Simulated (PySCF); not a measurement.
Gas-phase reaction: Ga(OH)3 + 2 Ga2O + H2 → 5 GaOH

Method: PySCF energies plus ideal-gas RRHO corrections (1 bar). † marks an energy on the PBE0/def2-TZVP geometry and frequencies. CCSD(T) freezes the core. All species are closed-shell singlets. Ga: all electrons, no relativistic terms. Ga(OH)3, GaOH: computed as isolated molecules; such fragments, hydroxides, amides, oligomers or adducts are transient or little studied in the gas. CCSD(T) isn't extrapolated to the basis-set limit.

PBE0/def2-SVP† gives ΔH°(298 K) = 180 kJ.

Task: What do M06-2X/def2-TZVP†, PBE/def2-TZVP†, CCSD(T)/def2-SVP† give?

Result: M06-2X/def2-TZVP†: 196 kJ; PBE/def2-TZVP†: 151 kJ; CCSD(T)/def2-SVP†: 218 kJ. For scale, ΔH°(298 K) is 180 kJ at this level, 164 kJ at ωB97M-V/def2-TZVP†, and runs from -126 to 253 kJ over the 18 levels computed.
